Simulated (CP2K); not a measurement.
Band structure of Nb₃Au (P1, 4 atoms in the cell).

```
Nb3Au
1.0
    2.80912     0.00000     0.00000
   -0.65572     2.73152     0.00000
    0.00000     0.00000     9.35246
Nb Au
3 1
Direct
  0.47340   0.54183   0.74705
  0.51012   0.49404   0.24618
  0.99727   0.02092   0.51328
  0.01921   0.94321   0.99349
```

Method of the run: PBEsol, GPW, DZVP-MOLOPT-SR-GTH basis, GTH-PBE potentials (GTH_POTENTIALS) (CP2K).

Settings: CUTOFF = 500 Ry; REL_CUTOFF = 40 Ry; SMEAR/METHOD = GAUSSIAN; SIGMA = 0.2 eV; KPOINTS/SCHEME = MONKHORST-PACK 7 7 2; GAMMA_CENTERED = T; XC_FUNCTIONAL = PBE:PBESOL; Nb/BASIS_SET = DZVP-MOLOPT-SR-GTH; Nb/POTENTIAL = GTH-PBE-q13; Au/BASIS_SET = DZVP-MOLOPT-SR-GTH; Au/POTENTIAL = GTH-PBE-q11; METHOD = GPW; EPS_DEFAULT = 1e-10; EXTRAPOLATION = USE_GUESS.

The starting cell comes from a database of computed structures (which also holds hypothetical and non-ambient phases and stackings), without a prior relaxation at this level. Its atoms were displaced at random from the sites of space group no. 65. Spin-orbit coupling is off. Spin polarisation is off. Values carry the incompleteness of an atom-centred basis. The potentials were made for another functional than the one used.

Levels in eV from the Fermi level, bands 21 to 26:
```csv
point,21,22,23,24,25,26
Γ,-2.92,-2.31,-1.64,-0.84,-0.76,0.35
X,-2.40,-1.75,-1.26,-0.75,1.66,1.88
S,-2.11,-1.48,-1.45,-1.08,0.12,1.09
R,-1.71,-1.41,-1.27,-0.77,-0.01,0.32
A,-2.04,-1.58,-0.76,-0.09,0.35,0.63
Z,-2.44,-2.32,-1.61,-0.78,-0.51,-0.04
Y,-1.98,-1.92,-1.40,-0.12,1.51,1.83
X1,-2.40,-1.75,-1.26,-0.75,1.66,1.88
A1,-2.04,-1.58,-0.76,-0.09,0.35,0.63
T,-1.98,-1.75,-0.86,-0.22,0.92,1.88
```

Bands cross the Fermi level along this path, so the cell is metallic at this level.

Higher empty bands are left out: an atom-centred basis made for the valence describes them poorly.
